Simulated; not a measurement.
# k-point convergence of GW for TeWO (2H monolayer (Janus))

How dense a mesh does GW need for TeWO (2H monolayer (Janus)), and how does the time grow?

Method: G0W0 on PBE, plane waves, PAW; PAW set soft_1.

### 1. The starting structure

The cell holds 3 atoms: 1 W, 1 O and 1 Te. Its edges and angles: a = 3.187 Å, b = 3.187 Å, c = 29.300 Å, α = 90.0°, β = 90.0°, γ = 120.0°. Vacuum lies along c.

Coordinates:

```cif
data_structure
_symmetry_space_group_name_H-M 'P 1'
_symmetry_Int_Tables_number 1
_cell_length_a 3.1874
_cell_length_b 3.1874
_cell_length_c 29.3000
_cell_angle_alpha 90.000
_cell_angle_beta 90.000
_cell_angle_gamma 120.000
_cell_volume 257.80
loop_
_atom_site_label
_atom_site_type_symbol
_atom_site_fract_x
_atom_site_fract_y
_atom_site_fract_z
_atom_site_occupancy
W1 W 0.33333 0.66667 0.51540 1
O2 O 0.66667 0.33333 0.55201 1
Te3 Te 0.66667 0.33333 0.44799 1
```

The structure was relaxed with PBE. The runs that relaxed it are not among those shown. Spin-orbit coupling is left out unless a step names it. The Coulomb interaction is cut off across the vacuum.

### 2. The 3×3×1 mesh

G0W0 replaces the xc potential by the self-energy, built once from these orbitals. Only a window of levels is corrected, while the sums run over the empty bands that the input names. This step takes PAW set soft_1 files.

File input.yaml:

```yaml
crystal:
  lattice:
    - [3.1874273731, 0.0, 0.0]
    - [-1.5937136866, 2.7603930778, 0.0]
    - [0.0, 0.0, 29.3]
  atoms:
    - { symbol: W, position: [0.3333333333, 0.6666666667, 0.5153992336] }
    - { symbol: O, position: [0.6666666667, 0.3333333333, 0.5520064464] }
    - { symbol: Te, position: [0.6666666667, 0.3333333333, 0.4479935536] }
  periodic: [true, true, false]
kpoints:
  mp_grid: { grid: [3, 3, 1] }
hamiltonian:
  xc: pbe
  pseudopotentials: { kind: paw, paw: { folder: soft_1 } }
scf:
  occupations: { method: fixed }
gw:
  n_empty_bands: 232
  ecut_chi: 54.0
  qp_bands: [v2, c2]
  qp_kpoints: band_edges
  screening: { model: contour_deformation }
```

Launch:

```bash
dft run input.yaml --threads 8 --pin off --max-ram 17510MiB --backend cpu --events-out ev --progress --plain --runs-dir out
```

Numbers of over 12 decimals in the logs are rounded to 6 here.

The log of the run:

```text
Engine: dft, aarch64-unknown-linux-gnu
Pseudopotentials: kind: paw
Pseudopotential: W, paw, valence charge 14, recommended cutoff 420 eV (normal), soft_1/W.paw
Pseudopotential: O, paw, valence charge 6, recommended cutoff 420 eV (normal), soft_1/O.paw
Pseudopotential: Te, paw, valence charge 16, recommended cutoff 420 eV (normal), soft_1/Te.paw
Functional definition: PBE
  parameter kappa = 0.804
  parameter beta = 0.066725
  exchange = pbe_x(kappa = kappa, mu = beta*pi^2/3)
  correlation = pbe_c(beta = beta)
Crystal: 3 atoms, lattice volume = 257.798 Å³
Basis set: ecut = 420 eV, 5113 PW (Γ)
Bands: 22, of which v1, the nominal top of the filled ones, is band 18 counted from 1 (17 counted from 0)
Symmetry: 6 space group operations
Space group: P3m1 (ITA 156), of the structure as read, at distance tolerance 6.4e-5 Å
k-points: 3 of 9 (time reversal used)
Non-local potential: W, projectors of the file, l = 0: 3, l = 1: 2, l = 2: 2, l = 3: 1
Non-local potential: O, projectors of the file, l = 0: 2, l = 1: 2, l = 2: 1
Non-local potential: Te, projectors of the file, l = 0: 2, l = 1: 2, l = 2: 2, l = 3: 1
PAW form: soft (Blöchl's): semilocal exchange-correlation on the pseudo side does not see the compensation charge
PAW one-centre angular grid: W, 590 points (default); XC on 64 Gauss nodes
PAW one-centre angular grid: O, 110 points (default); XC on 64 Gauss nodes
PAW one-centre angular grid: Te, 590 points (default); XC on 64 Gauss nodes
Initial density: superposition of atomic densities (neutral atoms: chi_scale 0, normalization atom)
Initial wavefunctions: pseudopotential atomic-orbital guess
Functional: x = pbe(κ = 0.804, μ = 0.219515), c = pbe(β = 0.066725)
SCF iter   1: F=—  HF=-17934.610038 eV  |F-HF|=—  |Δ(HF+E_count)|=         —  Δρ=4.71e-2  dr2=1.11e1  ethr=3.10e-3  ⟨swp⟩=8.0  Hψ=394  notcnv=0  defer=6
preconditioner: auto → Resta (q_TF=auto, 1.965 Å⁻¹)  ε∞=2.3  [insulator: Δε(μ)=1.801 eV  Ē_g=8.270 eV  n_scr=18 (ndim 8)  ℏωp=9.3 eV  f_vac=0.764  ε∞_Penn≈2.3  vacuum switching on, ρ_ref=5.0e-3 e/Å³]
SCF iter   2: F=—  HF=-17935.722104 eV  |F-HF|=—  |Δ(HF+E_count)|=    1.11e0  Δρ=6.83e-2  dr2=5.78e1  ethr=3.10e-3  ⟨swp⟩=6.7  Hψ=266  notcnv=0  defer=6  recentre
SCF iter   3: F=—  HF=-17933.342688 eV  |F-HF|=—  |Δ(HF+E_count)|=    2.38e0  Δρ=2.23e-2  dr2=4.52e0  ethr=3.10e-3  ⟨swp⟩=6.3  Hψ=226  notcnv=0  defer=6
SCF iter   4: F=—  HF=-17932.818925 eV  |F-HF|=—  |Δ(HF+E_count)|=   5.24e-1  Δρ=7.75e-3  dr2=2.56e-1  ethr=3.10e-3  ⟨swp⟩=3.0  Hψ=121  notcnv=0  defer=6
SCF iter   5: F=—  HF=-17932.804755 eV  |F-HF|=—  |Δ(HF+E_count)|=   1.42e-2  Δρ=6.23e-3  dr2=1.28e-1  ethr=7.12e-4  ⟨swp⟩=3.3  Hψ=163  notcnv=0  defer=5
SCF iter   6: F=—  HF=-17932.787198 eV  |F-HF|=—  |Δ(HF+E_count)|=   1.76e-2  Δρ=1.55e-3  dr2=6.57e-3  ethr=3.57e-4  ⟨swp⟩=3.0  Hψ=107  notcnv=0  defer=6
SCF iter   7: F=—  HF=-17932.787267 eV  |F-HF|=—  |Δ(HF+E_count)|=   6.87e-5  Δρ=5.59e-4  dr2=7.49e-4  ethr=1.83e-5  ⟨swp⟩=3.3  Hψ=142  notcnv=0  defer=6
SCF iter   8: F=—  HF=-17932.787251 eV  |F-HF|=—  |Δ(HF+E_count)|=   1.59e-5  Δρ=2.86e-4  dr2=4.35e-4  ethr=2.08e-6  ⟨swp⟩=3.0  Hψ=139  notcnv=0  defer=6
SCF iter   9: F=—  HF=-17932.787235 eV  |F-HF|=—  |Δ(HF+E_count)|=   1.62e-5  Δρ=1.68e-4  dr2=7.33e-5  ethr=1.21e-6  ⟨swp⟩=2.7  Hψ=99  notcnv=0  defer=6
SCF iter  10: F=—  HF=-17932.787224 eV  |F-HF|=—  |Δ(HF+E_count)|=   1.10e-5  Δρ=7.64e-5  dr2=1.22e-5  ethr=2.04e-7  ⟨swp⟩=3.3  Hψ=117  notcnv=0  defer=6
SCF iter  11: F=—  HF=-17932.787222 eV  |F-HF|=—  |Δ(HF+E_count)|=   2.08e-6  Δρ=2.29e-5  dr2=8.19e-7  ethr=3.38e-8  ⟨swp⟩=3.0  Hψ=129  notcnv=0  defer=6
SCF iter  12: F=—  HF=-17932.787222 eV  |F-HF|=—  |Δ(HF+E_count)|=   1.89e-7  Δρ=7.56e-6  dr2=3.47e-7  ethr=2.28e-9  ⟨swp⟩=3.0  Hψ=132  notcnv=0  defer=6
SCF iter  13: F=-17932.787222 eV  HF=-17932.787222 eV  |F-HF|=2.92e-8  |Δ(HF+E_count)|=   3.92e-8  Δρ=4.13e-6  dr2=3.80e-8  ethr=2.78e-10  ⟨swp⟩=12.0  Hψ=438  notcnv=0
SCF 1 converged in 13 iterations: F = -17932.787222 eV  dr2 = 3.80e-8
[...]
NSCF: frozen V_eff on 3 k-points
G₀W₀ screening: q 1/3
[... further progress lines ...]
NSCF: frozen V_eff on 1 k-points
SCF converged after 13 iterations
Free energy (F): -17932.787222 eV
Harris-Foulkes:  -17932.787222 eV  (|F-HF|=2.92e-8)
Internal energy: -17932.787222 eV  (E = F + TS)
E sigma→0 (E₀):  -17932.787222 eV
Fermi energy:    -4.600544 eV
--- Per-component energies (eV) ---
  E_band       = -1050.559407
  E_kinetic    = 760.873567
  E_local      = -80081.104427  (includes V_loc(G=0)·N_el)
  E_nonlocal   = 93.803615
  E_hartree    = 39600.385668
  E_xc         = -460.842189
  E_vxc        = -423.537920  (∫ρ·V_xc dr)
  E_paw        = -13411.513928  (= ΣΔE_a)
  E_vpaw       = -601.356601  (= ΣTr[D̂ρ^β])
  E_aug_tail   = 0.000962  (compensation charges beyond the density's cutoff)
  E_ewald      = 35565.609510
  E_smearing   = -0.000000  (= −TS)
  E_closure    = -0.000000  (closes the sum)
  Σ components = -17932.787222   (vs F -17932.787222, Δ=0.00e0)
--- Band table (eV) ---
  k-point 0: bands = [... 14 lower, -9.0547, -5.7399, -5.7399, -4.6005, -2.4555 (-2.4554°), -2.4555 (-2.4554°), -2.3532, -1.2660]
  k-point 1: bands = [... 14 lower, -9.5514, -8.0197, -6.1668, -5.8704, -3.8689, -2.5737, -1.8513, -0.8845]
  k-point 2: bands = [... 14 lower, -9.5098, -9.3319, -7.5204, -5.8357, -3.8325, -3.0329, -1.3854, -0.9912]
  ° read free of the cell's end (the report's vacuum.weakly_bound_levels)
--- G₀W₀: contour deformation, 7 samples at zero and on the imaginary axis and 1 off it, 9 q-points, 232 empty bands' worth ---
  eigenvalues of the whole cell's RPA ε∞ on this k-mesh (on a slab, of 1 + 4πα/V) = 1.1665, 4.1335, 4.1335; static W/v taken at q = 0 is 0.441173
  bands read: the sum over 250 bands ends inside a degenerate multiplet in 1 slot, whose members it reads at an even weight; the widest, k=0: bands 250 to 251 (counted from 1) at 1/2 each
  gw.qp_kpoints: band_edges: 3 of 3 stored k-points solved, in 1 pass; an edge of the gap read off the rows below is read off those points alone
    ik  band        ε_KS         Σx   Σc(E_QP)       V_xc       Z   E_QP_lin       E_QP  E_QP is
     0    17     -5.7399   -20.6699     1.4602   -19.3142  0.7140    -5.6357    -5.6354  root
     0    18     -4.6005   -20.3691     1.7576   -18.7104  0.7084    -4.5020    -4.5018  root
     0    19     -2.4555   -16.1671    -4.0675   -21.0645  0.6969    -1.6121    -1.6256  root
     0    20     -2.4555   -16.1671    -4.0675   -21.0645  0.6969    -1.6121    -1.6256  root
     1    17     -6.1668   -19.2188     1.6442   -17.6111  0.7184    -6.1303    -6.1302  root
     1    18     -5.8704   -20.3507     2.0123   -18.3610  0.7051    -5.8478    -5.8478  root
     1    19     -3.8689   -13.7668    -3.6447   -17.9807  0.7194    -3.2837    -3.2996  root
     1    20     -2.5737   -15.5429    -4.0048   -20.2473  0.7111    -1.8487    -1.8741  root
     2    17     -7.5204   -20.9077     3.0815   -17.7878  0.7086    -7.5587    -7.5587  root
     2    18     -5.8357   -18.5542     1.2467   -17.3037  0.7191    -5.8394    -5.8394  root
     2    19     -3.8325   -14.7914    -4.0911   -19.4862  0.6989    -3.1949    -3.2287  root
     2    20     -3.0329   -14.7972    -3.5955   -19.0462  0.7563    -2.3273    -2.3794  root
```

It took 13 s on 8 threads of Arm Neoverse V1, shared host; peak memory 1.4 GiB; 78 s of CPU time.

This step gave:

- bands summed: 250
- plane waves in the screening matrix: 197
- q-points in the mesh: 9
- G0W0 gap on the mesh: 1.202 eV
- k of the valence top: 0, 0, 0
- k of the conduction bottom: 0, 0.3333, 0
- starting gap on the mesh: 0.7316 eV
- Z at the valence top: 0.7084
- Z at the conduction bottom: 0.7194
- least direct G0W0 gap on the computed points: 2.548 eV

The gap on the mesh goes from 0.73 eV to 1.20 eV, a correction of +0.47 eV. Between the two edge states, bare exchange in place of the xc potential would open the gap by 5.87 eV, and correlation takes back 5.40 eV.

### 3. The 6×6×1 mesh

Only the mesh changes. It samples the long-range screening, which converges on its own terms.

input.yaml, as its differences from that of step 2:

```diff
@@ -11,3 +11,3 @@
 kpoints:
-  mp_grid: { grid: [3, 3, 1] }
+  mp_grid: { grid: [6, 6, 1] }
 hamiltonian:
```

The log of the run:

```text
[...]
Crystal: 3 atoms, lattice volume = 257.798 Å³
Basis set: ecut = 420 eV, 5113 PW (Γ)
Bands: 22, of which v1, the nominal top of the filled ones, is band 18 counted from 1 (17 counted from 0)
[... 1 set-up line left out ...]
[...]
k-points: 7 of 36 (time reversal used)
[...]
SCF iter   1: F=—  HF=-17934.594840 eV  |F-HF|=—  |Δ(HF+E_count)|=         —  Δρ=4.80e-2  dr2=1.10e1  ethr=3.10e-3  ⟨swp⟩=7.9  Hψ=912  notcnv=0  defer=14
[...]
SCF iter  12: F=-17932.751478 eV  HF=-17932.751478 eV  |F-HF|=1.44e-8  |Δ(HF+E_count)|=   1.16e-8  Δρ=3.66e-6  dr2=2.18e-8  ethr=2.78e-10  ⟨swp⟩=3.3  Hψ=364  notcnv=0
SCF 1 converged in 12 iterations: F = -17932.751478 eV  dr2 = 2.18e-8
[...]
NSCF: frozen V_eff on 7 k-points
G₀W₀ screening: q 1/7
[... further progress lines ...]
SCF converged after 12 iterations
Free energy (F): -17932.751478 eV
[...]
0    17     -5.7465   -20.4328     1.1398   -19.3643  0.7175    -5.6753    -5.6752  root
     0    18     -4.5965   -19.9953     1.3700   -18.7028  0.7129    -4.5191    -4.5189  root
     0    19     -2.4538   -16.4564    -3.8148   -21.1030  0.7113    -1.5893    -1.6221  root
     0    20     -2.4538   -16.4564    -3.8148   -21.1030  0.7113    -1.5893    -1.6221  root
     1    17     -6.0002   -19.7871     1.1358   -18.6793  0.7199    -5.9722    -5.9721  root
     1    18     -5.0143   -21.0443     1.6451   -19.4941  0.7085    -4.9197    -4.9194  root
     1    19     -2.8996   -13.6608    -3.4907   -17.8361  0.7249    -2.2050    -2.2151  root
     1    20     -2.3194   -16.2613    -3.7043   -20.7611  0.7069    -1.4935    -1.5240  root
[...]
6    17     -7.4666   -20.9071     2.9905   -17.7933  0.7052    -7.5904    -7.5900  root
     6    18     -5.8638   -18.4172     1.0250   -17.3658  0.7167    -5.8902    -5.8902  root
     6    19     -3.8339   -15.1495    -3.7380   -19.5400  0.7079    -3.1578    -3.1814  root
     6    20     -3.0141   -14.7984    -3.5079   -19.0251  0.7136    -2.2806    -2.2952  root
[key lines of the parts left out:]
Fermi energy:    -4.596465 eV
```

Run time: 42 s. Hardware: 8 threads; peak memory 2.8 GiB; 5.1 min of CPU time.

Numbers from this step:

```yaml
bands_summed: 250
plane_waves_in_the_screening_matrix: 197
q_points_in_the_mesh: 36
g0w0_gap_on_the_mesh: 1.243 eV
k_of_the_valence_top: 0, 0, 0
k_of_the_conduction_bottom: 0, -0.5, 0
starting_gap_on_the_mesh: 0.7164 eV
z_at_the_valence_top: 0.7129
z_at_the_conduction_bottom: 0.7258
least_direct_g0w0_gap_on_the_computed_points: 2.410 eV
```

Against the run with 3×3×1 mesh, 232 empty bands, screening to 54 eV, PAW set soft_1 files, the gap moves by +0.04 eV. A band edge is found at another k point on this mesh.

### 4. The 9×9×1 mesh

input.yaml, as its differences from that of step 3:

```diff
@@ -11,3 +11,3 @@
 kpoints:
-  mp_grid: { grid: [6, 6, 1] }
+  mp_grid: { grid: [9, 9, 1] }
 hamiltonian:
```

The log of the run:

```text
[...]
Crystal: 3 atoms, lattice volume = 257.798 Å³
Basis set: ecut = 420 eV, 5113 PW (Γ)
Bands: 22, of which v1, the nominal top of the filled ones, is band 18 counted from 1 (17 counted from 0)
[... 1 set-up line left out ...]
[...]
k-points: 12 of 81 (time reversal used)
[...]
1    20     -2.3410   -16.5423    -3.7709   -21.1301  0.6992    -1.5013    -1.5241  root
[...]
11    17     -7.4673   -20.9189     2.9918   -17.7964  0.7016    -7.5986    -7.5981  root
    11    18     -5.8657   -18.3952     0.9998   -17.3663  0.7156    -5.8948    -5.8948  root
    11    19     -3.8359   -15.1681    -3.7235   -19.5402  0.7070    -3.1616    -3.1873  root
    11    20     -3.0157   -14.7968    -3.5075   -19.0254  0.7144    -2.2771    -2.2947  root
[key lines of the parts left out:]
SCF converged after 12 iterations
Free energy (F): -17932.750521 eV
Fermi energy:    -4.596815 eV
```

It took 2.2 min on 8 threads; peak memory 3 GiB.

This step gave:

```yaml
bands_summed: 250
plane_waves_in_the_screening_matrix: 197
g0w0_gap_on_the_mesh: 1.248 eV
k_of_the_valence_top: 0, 0, 0
k_of_the_conduction_bottom: 0, 0.4444, 0
starting_gap_on_the_mesh: 0.7049 eV
least_direct_g0w0_gap_on_the_computed_points: 2.202 eV
```

Against the run with 6×6×1 mesh, 232 empty bands, screening to 54 eV, PAW set soft_1 files, the gap moves by +0.005 eV. A band edge is found at another k point on this mesh.

### 5. The meshes together

Times are wall times on 8 threads of Arm Neoverse V1, shared host, good to a factor of about two.

| mesh | points | irreducible | start (eV) | G0W0 (eV) | shift (eV) | mean of 1 + 4πα/V (set by the cell height) | time |
| --- | --- | --- | --- | --- | --- | --- | --- |
| 3×3×1 | 9 | 3 | 0.732 | 1.202 | +0.470 | 3.14 | 13 s |
| 6×6×1 | 36 | 7 | 0.716 | 1.243 | +0.526 | 3.28 | 42 s |
| 9×9×1 | 81 | 12 | 0.705 | 1.248 | +0.543 | 3.32 | 2.2 min |

### 6. Results

| Item | Value |
| --- | --- |
| 3×3×1 | 1.202 eV (shift +0.470) |
| 6×6×1 | 1.243 eV (shift +0.526) |
| 9×9×1 | 1.248 eV (shift +0.543) |
| settings | PBE start, 232 empty bands, 54 eV |

**Reading.** The shift is +0.47 eV on 3×3×1 and +0.54 eV on 9×9×1. On 9×9×1 the edges lie at Γ and (0.000, 0.444, 0.000), on 6×6×1 at Γ and (0.000, 0.500, 0.000), so these two shifts belong to different pairs of states. The mean of 1 + 4πα/V (set by the cell height) ranges from 3.14 to 3.32 and ends at 3.32. From 9 to 81 points the time grows 10-fold. Bands and cutoff are modest here, so the values stand off the basis limit. The mesh in the plane is coarse for a sheet; gap and any exciton binding can still move on denser ones. The many-body steps are scalar-relativistic: spin-orbit coupling is not in them.

[Paths, hosts, dates, memory and timing lines, banners, echoed tables and standing remarks are left out of the program output.]

[Logs are printed without paths, hosts, clocks, repeated set-up lines and the standing remarks that a program may print on its own settings, such as how far it seeks lower states.]

[Runs of the session that timed out or met a known fault of the program may be left out.]

[Cells called generated may have been cut or substituted from an entry of the Crystallography Open Database or the Materials Project.]

[Hosts, paths, dates, database ids (printed as entryN), source tags and the programs' standing remarks are cut or masked in the printed files.]
